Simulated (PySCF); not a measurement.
Gas-phase reaction: 2 Ge₃H₈ + 4 HCl = GeCl₄ + 5 GeH₄

Computed with PySCF and rigid-rotor harmonic-oscillator thermochemistry at 1 bar. † marks an energy on the PBE0/def2-TZVP geometry and frequencies. MP2 and CCSD(T) freeze the core. All species are closed-shell singlets. B3LYP is the form with VWN-RPA correlation. Ge: all electrons, no relativistic terms. MP2 isn't extrapolated to the basis-set limit; its ΔH°(298 K) is -179.1 kJ in def2-SVP and -148.8 kJ in def2-TZVPP. CCSD(T) isn't extrapolated to the basis-set limit. The harmonic model lacks anharmonicity and excited electronic states, which grow with temperature; levels with a mode under 35 cm⁻¹ are left out. Internal rotation in Ge₃H₈ is treated as a harmonic vibration of one conformer, which makes the entropy rough.

ΔH° and ΔS° at 298 K: B3LYP/def2-TZVP† -163 kJ, -85 J/K; BLYP/def2-TZVP† -156 kJ, -85 J/K; CCSD(T)/def2-SVP† -171 kJ, -85 J/K; MP2/def2-SVP† -179 kJ, -85 J/K; MP2/def2-TZVPP† -149 kJ, -85 J/K.

Problem. With the heat capacities included, give log10 K (1 bar) at 500, 600, 1200, 1800, 2000 K from B3LYP/def2-TZVP†, BLYP/def2-TZVP†, CCSD(T)/def2-SVP†, MP2/def2-SVP†, MP2/def2-TZVPP†.

Solution. 
| T (K) | B3LYP/def2-TZVP† | BLYP/def2-TZVP† | CCSD(T)/def2-SVP† | MP2/def2-SVP† | MP2/def2-TZVPP† |
|---|---|---|---|---|---|
| 500 | 12.3 | 11.6 | 13.2 | 14.0 | 10.8 |
| 600 | 9.3 | 8.7 | 10.0 | 10.7 | 8.1 |
| 1200 | 1.4 | 1.2 | 1.8 | 2.2 | 0.8 |
| 1800 | -1.3 | -1.5 | -1.1 | -0.8 | -1.7 |
| 2000 | -1.9 | -2.1 | -1.7 | -1.5 | -2.3 |
